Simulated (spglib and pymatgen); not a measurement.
A powder of MgHg4Te5 is tetragonal.

Simulated powder pattern, Cu Kα1, λ = 1.54056 Å (kinematic, ideal powder, no thermal factors, no anomalous dispersion; the 18 strongest lines at most, above 1 %, up to 2θ = 90°):

```tsv
2θ (°)	I/Imax (%)
5.35	13
19.05	4.4
23.21	100
38.26	27
38.41	53
45.23	35
45.49	17
55.22	9.4
55.67	4.5
60.70	7.2
60.91	14
69.27	19
69.57	9.3
74.06	8.1
82.28	6.0
86.57	5.6
86.75	5.5
87.13	5.4
```

Q: Assign Miller indices and find the cell.

A: Centring I, a = b = 4.7009 Å, c = 32.9922 Å, α = β = γ = 90.00°. Lines: 5.35° (002), 19.05° (101), 23.21° (105), 38.26° (200), 38.41° (1 1 10), 45.23° (215), 45.49° (1 0 15), 55.22° (220), 55.67° (0 0 20), 60.70° (305), 60.91° (2 1 15), 69.27° (3 1 10), 69.57° (2 0 20), 74.06° (325), 82.28° (2 2 20), 86.57° (415), 86.75° (3 2 15), 87.13° (2 1 25). The structure behind the pattern has space group I-4m2 (No. 119); the lines alone need not fix it.

The structure is the DFT-relaxed one (GGA, GGA+U or r2SCAN) of Materials Project entry mp-1221973. (spglib and pymatgen; tolerance 0.01 Å.)
